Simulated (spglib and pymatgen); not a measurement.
```xyz
40
Lattice="5.9854 0.0000 0.0000 0.0000 10.3780 0.0000 -3.7784 0.0000 14.0306" Properties=species:S:1:pos:R:3 pbc="T T T"
Cr     3.5275     4.3494     3.5259
Cr    -1.3206     6.0286    10.5047
Cr     0.5686     9.5384     3.4894
Cr     1.6384     0.8396    10.5412
Cu     0.5399     2.6194     2.1004
Cu     1.6671     7.7586    11.9302
Cu     3.5563     7.8084     4.9149
Cu    -1.3493     2.5696     9.1157
P      0.5916     6.0525     4.6287
P      1.6154     4.3256     9.4019
P      3.5046     0.8635     2.3866
P     -1.2976     9.5146    11.6440
P      3.4950     0.9226     4.5712
P     -1.2881     9.4554     9.4594
P      0.6011     6.1116     2.4441
P      1.6059     4.2664    11.5865
S      1.5470     0.7368     5.0749
S      0.6599     9.6412     8.9557
S      2.5491     5.9258     1.9404
S     -0.3422     4.4522    12.0902
S      4.3929     2.6620     5.0777
S     -2.1859     7.7161     8.9529
S     -0.2967     7.8510     1.9376
S      2.5037     2.5270    12.0930
S     -3.1637     5.8760    12.1393
S      5.3707     4.5020     1.8913
S      3.4815     0.6870     8.9066
S     -1.2745     9.6910     5.1240
S      0.5165     5.9404     8.8884
S      1.6905     4.4376     5.1422
S     -0.1987     0.7514    12.1575
S      2.4057     9.6266     1.8731
S     -0.4835     0.6632     1.8310
S      2.6905     9.7149    12.1996
S      4.5797     5.8522     5.1843
S     -2.3727     4.5259     8.8463
S     -0.5436     7.6476    12.2024
S      2.7505     2.7305     1.8282
S      0.8614     2.4586     8.8435
S      1.3456     7.9195     5.1871
```

**Question.** Determine the space group and list the independent atoms.

**Answer.** Monoclinic, point group 2/m, Pearson symbol mP40; the primitive cell holds 40 atoms. Sites, in one of the equivalent choices of origin:

Space group P2₁/c (No. 14); a = 5.985 Å, b = 10.378 Å, c = 14.530 Å, α = γ = 90.00°, β = 105.07°

```
atom  site  symmetry       x       y       z
----  ----  --------  ------  ------  ------
Cr      4e         1  0.7480  0.4191  0.2513
Cu      4e         1  0.1847  0.2524  0.1497
P       4e         1  0.6929  0.0832  0.1701
P       4e         1  0.2104  0.5889  0.1742
S       4e         1  0.4868  0.0710  0.3617
S       4e         1  0.0376  0.7565  0.1381
S       4e         1  0.0176  0.9338  0.3652
S       4e         1  0.5138  0.4276  0.3665
S       4e         1  0.0016  0.0639  0.1305
S       4e         1  0.5418  0.2631  0.1303
```

Structure: Materials Project mp-572465, relaxed with DFT. By spglib and pymatgen, symprec 0.01 Å.
